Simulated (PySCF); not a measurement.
Gas-phase reaction: H₂Se + 3 SeF₆ = 4 SeF₄ + 2 HF

Energies from PySCF, thermal terms from the rigid-rotor harmonic-oscillator model, ideal gas at 1 bar. † marks an energy on the PBE0/def2-TZVP geometry and frequencies. MP2 freezes the core. All species are closed-shell singlets. Se: all electrons, no relativistic terms. MP2 isn't extrapolated to the basis-set limit; its ΔH°(298 K) is -72.6 kJ in def2-SVP and -147.7 kJ in def2-TZVPP. The harmonic model lacks anharmonicity and excited electronic states, which grow with temperature; levels with a mode under 35 cm⁻¹ are left out.

ΔH° and ΔS° at 298 K: MP2/def2-SVP† -73 kJ, 436 J/K; PBE0/def2-QZVP† -248 kJ, 436 J/K; PBE0/def2-SVP† -128 kJ, 436 J/K; r2SCAN/def2-TZVP† -187 kJ, 436 J/K.

### Question
With the heat capacities included, give log10 K (1 bar) at 500, 1400, 1600, 1800, 2500 K from MP2/def2-SVP†, PBE0/def2-QZVP†, PBE0/def2-SVP†, r2SCAN/def2-TZVP†.

### Answer
```json
[
 {"T (K)": "500", "MP2/def2-SVP†": "30.4", "PBE0/def2-QZVP†": "48.7", "PBE0/def2-SVP†": "36.2", "r2SCAN/def2-TZVP†": "42.3"},
 {"T (K)": "1400", "MP2/def2-SVP†": "25.4", "PBE0/def2-QZVP†": "31.9", "PBE0/def2-SVP†": "27.4", "r2SCAN/def2-TZVP†": "29.6"},
 {"T (K)": "1600", "MP2/def2-SVP†": "24.9", "PBE0/def2-QZVP†": "30.7", "PBE0/def2-SVP†": "26.8", "r2SCAN/def2-TZVP†": "28.7"},
 {"T (K)": "1800", "MP2/def2-SVP†": "24.6", "PBE0/def2-QZVP†": "29.7", "PBE0/def2-SVP†": "26.2", "r2SCAN/def2-TZVP†": "27.9"},
 {"T (K)": "2500", "MP2/def2-SVP†": "23.7", "PBE0/def2-QZVP†": "27.4", "PBE0/def2-SVP†": "24.9", "r2SCAN/def2-TZVP†": "26.1"}
]
```
